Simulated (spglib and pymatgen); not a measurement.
Simulated powder pattern, Cu Kα, λ = 1.54184 Å (kinematic, ideal powder, no thermal factors, no anomalous dispersion; the 14 strongest lines at most, above 1 %, up to 2θ = 90°):

```tsv
2θ (°)	I/Imax (%)
16.28	20
16.54	45
28.36	44
28.52	100
28.54	72
29.00	29
35.46	33
36.06	28
37.01	24
38.31	44
38.86	21
47.15	33
51.10	21
56.04	22
```

Pick the candidate that matches the pattern.
A) KLaF4, P4/mmm (No. 123), a = b = 4.0735 Å, c = 6.1536 Å, α = β = γ = 90.00°
B) K3AsF6, Fm-3m (No. 225), a = b = c = 9.1677 Å, α = β = γ = 90.00°
C) K3TiF6, Fm-3m (No. 225), a = b = c = 9.0035 Å, α = β = γ = 90.00°
D) K2TiF5, Pnma (No. 62), a = 6.1580 Å, b = 7.7104 Å, c = 10.8923 Å, α = β = γ = 90.00°

D, K2TiF5, Pnma (No. 62), a = 6.1580 Å, b = 7.7104 Å, c = 10.8923 Å, α = β = γ = 90.00°

Other candidates: K3AsF6, DFT-relaxed, Materials Project mp-1111501; K3TiF6, DFT-relaxed, Materials Project mp-1111692; KLaF4, DFT-relaxed, Materials Project mp-1223447.

Structure: Materials Project mp-1197140, relaxed with DFT. (spglib and pymatgen; tolerance 0.01 Å.)
